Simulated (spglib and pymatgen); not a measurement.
Space group I4/mmm (No. 139); a = 4.288 Å, b = 4.288 Å, c = 15.463 Å, α = 90.00°, β = 90.00°, γ = 90.00°

```
atom  site  symmetry       x       y       z
----  ----  --------  ------  ------  ------
Ba      4e       4mm  0.0000  0.0000  0.3695
Cd      2a     4/mmm  0.0000  0.0000  0.0000
```

Task: What layers does a cut along (110) meet, and what is the surface unit cell?

Result: Surface mesh 6.064 Å × 8.305 Å, angle 111.4°, area 46.89 Å². The stacking repeats (up to a lateral shift) every 3.032 Å. Layers (atoms within 0.1 Å grouped), per mesh:

```csv
layer,height (Å),atoms,gap to next (Å)
1,0.00,Ba2 Cd,3.03
```

Coordinates from mp-8093 of the Materials Project (computed, not measured). Worked out with spglib and pymatgen to 0.01 Å.
